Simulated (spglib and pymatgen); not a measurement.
**Tb3CrSe6 structure problem**

```cif
data_Cr4Se24Tb12
_chemical_formula_sum 'Tb12 Cr4 Se24'
_space_group_name_H-M_alt 'Pnnm'
_space_group_IT_number 58
_space_group_name_Hall '-P 2 2n'
_cell_length_a 13.95270
_cell_length_b 16.78436
_cell_length_c 3.93850
_cell_angle_alpha 90.000
_cell_angle_beta 90.000
_cell_angle_gamma 90.000
loop_
_atom_site_label
_atom_site_type_symbol
_atom_site_symmetry_multiplicity
_atom_site_Wyckoff_symbol
_atom_site_fract_x
_atom_site_fract_y
_atom_site_fract_z
_atom_site_occupancy
Tb1 Tb 4 g 0.31960 0.14810 0.00000 1
Tb2 Tb 4 g 0.05120 0.22220 0.50000 1
Tb3 Tb 4 g 0.75710 0.09680 0.00000 1
Cr1 Cr 2 c 0.00000 0.50000 0.00000 1
Cr2 Cr 2 a 0.00000 0.00000 0.00000 1
Se1 Se 4 g 0.10280 0.75430 0.00000 1
Se2 Se 4 g 0.12070 0.10910 0.00000 1
Se3 Se 4 g 0.19040 0.29020 0.00000 1
Se4 Se 4 g 0.18070 0.52060 0.00000 1
Se5 Se 4 g 0.41800 0.42350 0.00000 1
Se6 Se 4 g 0.52280 0.09790 0.00000 1
```

Q: With the formal charges Tb +3, Cr +3, Se -2, give the electrostatic site potentials and the Ewald energy per formula unit.

A: Ewald energy -257.06 eV per Tb3CrSe6 (-24802 kJ/mol). Potentials: Tb (4g at 0.320, 0.148, 0.000) -23.54 V, Tb (4g at 0.051, 0.222, 0.500) -25.01 V, Tb (4g at 0.757, 0.097, 0.000) -24.57 V, Cr (2c) -26.80 V, Cr (2a) -29.02 V, Se (4g at 0.103, 0.754, 0.000) 17.09 V, Se (4g at 0.121, 0.109, 0.000) 16.97 V, Se (4g at 0.190, 0.290, 0.000) 16.93 V, Se (4g at 0.181, 0.521, 0.000) 19.20 V, Se (4g at 0.418, 0.423, 0.000) 16.77 V, Se (4g at 0.523, 0.098, 0.000) 18.56 V (zero of potential: the cell average). This is the point-charge term alone, without repulsion, polarisation or covalency.

The structure is the DFT-relaxed one (GGA, GGA+U or r2SCAN) of Materials Project entry mp-505638. Analysis: spglib and pymatgen, 0.01 Å.
